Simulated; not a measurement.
# Rh(100) / 3 layers Al(100) / Rh(100): resistance against film thickness, part 2 of 2

How does the resistance across the layers grow with the film in Rh(100) / 3 layers Al(100) / Rh(100)?

unnamed code; plane-wave DFT, PBEsol, PAW files; ballistic transport by layer matching (Landauer), zero bias; PAW set soft_1.

So far. Step 5 (With 8 layers, k-mesh 14×14×1, film layers 8): The conductance of the junction is 7.5e14 S/m², 7.5 % over the 6.9e14 S/m² of the last finished run, within the error estimates, leads' steps apart, of 6.9 and 7.5 %. The estimate from the leads' steps, 70 %, is larger still.

**6. With 10 layers, k-mesh 14×14×1, film layers 10**

The stack now holds 10 film layers; the k-mesh follows the cell, and the energies span -0.27 to 0.27 eV.

System of this step: Rh(100) / 10 layers Al(100) / Rh(100). The cell holds 18 atoms: 8 Rh and 10 Al. Cell: a = 2.689 Å, b = 2.689 Å, c = 38.143 Å, α = 90.0°, β = 90.0°, γ = 90.0°. It derives from Rh and Al. Regions: lead, 8 atoms (8 Rh); films, 10 atoms (10 Al). The structure is stacked along c, and the current runs across the ab planes.

Contents of input.yaml:

```yaml
crystal:
  lattice:
    - [2.6891977995, 0.0, 0.0]
    - [0.0, 2.6891977995, 0.0]
    - [0.0, 0.0, 38.1425222396]
  atoms:
    - { symbol: Rh, position: [0.0, 0.0, 0.0249269043] }
    - { symbol: Rh, position: [0.5, 0.5, 0.0747807128] }
    - { symbol: Rh, position: [0.0, 0.0, 0.1246345213] }
    - { symbol: Rh, position: [0.5, 0.5, 0.1744883298] }
    - { symbol: Al, position: [0.0, 0.0, 0.2294737107] }
    - { symbol: Al, position: [0.5, 0.5, 0.2895906638] }
    - { symbol: Al, position: [0.0, 0.0, 0.349707617] }
    - { symbol: Al, position: [0.5, 0.5, 0.4098245702] }
    - { symbol: Al, position: [0.0, 0.0, 0.4699415234] }
    - { symbol: Al, position: [0.5, 0.5, 0.5300584766] }
    - { symbol: Al, position: [0.0, 0.0, 0.5901754298] }
    - { symbol: Al, position: [0.5, 0.5, 0.650292383] }
    - { symbol: Al, position: [0.0, 0.0, 0.7104093362] }
    - { symbol: Al, position: [0.5, 0.5, 0.7705262893] }
    - { symbol: Rh, position: [0.0, 0.0, 0.8255116702] }
    - { symbol: Rh, position: [0.5, 0.5, 0.8753654787] }
    - { symbol: Rh, position: [0.0, 0.0, 0.9252192872] }
    - { symbol: Rh, position: [0.5, 0.5, 0.9750730957] }
kpoints:
  mp_grid: { grid: [14, 14, 1] }
hamiltonian:
  xc: pbesol
  pseudopotentials: { kind: paw, paw: { folder: soft_1 }, xc_functional: pbe }
scf:
  occupations: { method: fermi_dirac, width: 0.1 }
output:
  transmission:
    leads: [[0, 1]]
    kmesh: [28, 28]
    e_range: [-0.27, 0.27]
    de: 0.036
  write_potential: true
  write_density: true
  volumetric_format: npy
```

Launch:

```console
$ dft run input.yaml --threads 4 --pin off --max-ram 8192MiB --backend cpu --events-out ev --progress --plain --runs-dir out
```

The job ended after 94 s (4 threads of Arm Neoverse V2, shared host; peak memory 1.3 GiB).

This step gave:

```yaml
free_energy: -55956.2425 eV
energy_at_zero_smearing: -55956.0027 eV
fermi_energy: 13.50 eV
step_of_the_lead_s_potential: 6.1 meV
lead_conductance_per_cell: 2.203 G₀
conductance_of_the_junction: 6.70e14 S/m²
junction_conductance_per_cell: 0.6258 G₀
estimated_errors_of_the_junction_s_conductance: 0.5, 1.5, 7.6, 4501, 1 % (energy step, band edges, k-mesh, leads' steps, distance from neutral)
area_resistance_that_the_stack_adds_contact_term_taken_off_spin_by_spin: 1.068 fΩ m²
```

Per spin. Transmission, zone mean against energy, zero at the Fermi level:

```csv
energy (eV),"transmission, zone mean"
-0.270,0.579
-0.234,0.565
-0.198,0.577
-0.162,0.575
-0.126,0.587
-0.090,0.593
-0.054,0.601
-0.018,0.617
0.018,0.614
0.054,0.649
0.090,0.685
0.126,0.703
0.162,0.719
0.198,0.712
0.234,0.683
0.270,0.698
```

The conductance of the junction is 6.7e14 S/m², 10 % under the 7.5e14 S/m² of the last finished run, no more than the error estimates, leads' steps apart, of 7.5 and 7.6 % together. The estimate from the leads' steps, 4501 %, is larger still.

**7. All levels side by side**

Times are for 4 threads of Arm Neoverse V2, shared host. The series side by side:

```csv
no.,film layers,"area resistance that the stack adds (contact term taken off, spin by spin) (fΩ m²)",conductance of the junction (S/m²),time,memory (GiB)
1,3,0.9555,7.25e14,2.1 min,1.1
2,5,0.9657,7.20e14,72 s,0.96
3,6,1.016,6.95e14,76 s,0.93
4,8,0.9149,7.47e14,84 s,1.1
5,10,1.068,6.70e14,94 s,1.3
```

**8. With 5 layers**

The run is repeated with changed settings as a check of sensitivity.

This step: plane-wave DFT, PBEsol, PAW files; ballistic transport by layer matching (Landauer), zero bias; changed: output.transmission.kmesh = [21, 21], output.transmission.e_range = [-3, 3], output.transmission.de = 0.035; PAW set soft_1.

System of this step: Rh(100) / 5 layers Al(100) / Rh(100). The cell holds 14 atoms: 9 Rh and 5 Al. Its edges and angles: a = 2.689 Å, b = 2.689 Å, c = 28.579 Å, α = 90.0°, β = 90.0°, γ = 90.0°. It derives from Rh and Al. Regions: lead, 9 atoms (9 Rh); films, 5 atoms (5 Al). The structure is stacked along c, and the current runs across the ab planes.

Contents of input.yaml:

```yaml
crystal:
  lattice:
    - [2.6891977995, 0.0, 0.0]
    - [0.0, 2.6891977995, 0.0]
    - [0.0, 0.0, 28.5790111198]
  atoms:
    - { symbol: Rh, position: [0.0, 0.0, 0.033268296] }
    - { symbol: Rh, position: [0.5, 0.5, 0.0998048879] }
    - { symbol: Rh, position: [0.0, 0.0, 0.1663414798] }
    - { symbol: Rh, position: [0.5, 0.5, 0.2328780717] }
    - { symbol: Al, position: [0.0, 0.0, 0.3062634349] }
    - { symbol: Al, position: [0.5, 0.5, 0.3864975695] }
    - { symbol: Al, position: [0.0, 0.0, 0.466731704] }
    - { symbol: Al, position: [0.5, 0.5, 0.5469658386] }
    - { symbol: Al, position: [0.0, 0.0, 0.6271999732] }
    - { symbol: Rh, position: [0.5, 0.5, 0.7005853364] }
    - { symbol: Rh, position: [0.0, 0.0, 0.7671219283] }
    - { symbol: Rh, position: [0.5, 0.5, 0.8336585202] }
    - { symbol: Rh, position: [0.0, 0.0, 0.9001951121] }
    - { symbol: Rh, position: [0.5, 0.5, 0.966731704] }
kpoints:
  mp_grid: { grid: [14, 14, 1] }
hamiltonian:
  xc: pbesol
  pseudopotentials: { kind: paw, paw: { folder: soft_1 }, xc_functional: pbe }
scf:
  occupations: { method: fermi_dirac, width: 0.1 }
output:
  transmission: { leads: [[0, 1]], kmesh: [21, 21], e_range: [-3, 3], de: 0.035 }
  write_potential: true
  write_density: true
  volumetric_format: npy
```

The job ended after 3.5 min (4 threads; peak memory 0.96 GiB).

Residual by cycle:

cycle, log10 residual and a bar from the least value:
```
        1        2.5 ##############################
        2        1.8 ############################
        3        0.3 #######################
        4       -1.2 ###################
        5       -2.0 #################
        6       -3.3 #############
        7       -4.3 ##########
        8       -5.4 ######
        9       -6.0 ####
       10       -7.4
```

The run finished with changed settings (output.transmission.kmesh = [21, 21], output.transmission.e_range = [-3, 3] and output.transmission.de = 0.035); it serves as a test.

The two runs compared:

```csv
quantity,this run,sound run,difference
ballistic conductance of the lead (S/m²),2.308e15,2.364e15,-5.6e13
lead conductance per cell (G₀),2.1539,2.2065,-0.0525
conductance of the junction (S/m²),6.705e14,7.201e14,-5.0e13
junction conductance per cell (G₀),0.62582,0.67211,-0.0463
"area resistance that the stack adds (contact term taken off, spin by spin) (fΩ m²)",1.0581,0.96566,0.0924
```

The two runs differ clearly in the area resistance that the stack adds (contact term taken off, spin by spin): 1.06 fΩ m² against 0.966 fΩ m².

**9. Summary of results**

```
area resistance, 3 layers  : 0.956 fΩ m²
area resistance, 5 layers  : 0.966 fΩ m²
area resistance, 6 layers  : 1.02 fΩ m²
area resistance, 8 layers  : 0.915 fΩ m²
area resistance, 10 layers : 1.07 fΩ m²
```

**Reading.** The stack adds 0.96 fΩ m² with 3 layers and 1.1 fΩ m² with 10. From 5 layers on no step exceeds the two runs' error estimates together, as expected where only the two interfaces scatter; half the mean, 0.50 fΩ m², is a rough coherent figure for one interface. Atoms sit on ideal sites and aren't relaxed. The program's estimate of the error from the leads' steps alone runs to 4501 %, although the steps are small; only longer leads would test it. Al(100) is compressed by 6.0 % in plane to fit Rh(100), at its own atomic volume.

[Logs are printed without paths, hosts, clocks, repeated set-up lines and the standing remarks that a program may print on its own settings, such as how far it seeks lower states.]

[Hosts, paths, dates, database ids (printed as entryN), source tags and the programs' standing remarks are cut or masked in the printed files.]
